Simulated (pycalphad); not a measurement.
Source of the numbers: pycalphad with the COST 507 light-alloy database (1999); pressure 1 atm. The database dates from 1999; later assessments differ in places, in temperatures and in the compounds included. Amounts are mole fractions of atoms.

Problem. Give the equilibrium state of Al-19.8Cu (wt.%) at 725 K.

Solution. FCC_A1, fraction 0.731, with 2.4 Cu wt.%; ALCU_THETA, fraction 0.269, with 53.1 Cu wt.%.

Problem. Give the equilibrium state of Al-19.8Cu (wt.%) at 850 K.

Solution. LIQUID, fraction 0.663, with 26.9 Cu wt.%; FCC_A1, fraction 0.337, with 3.7 Cu wt.%.

Database names, with the compositions (at.%) that they take in these runs: ALCU_THETA: Al 67 Cu 32. FCC_A1 is fcc.
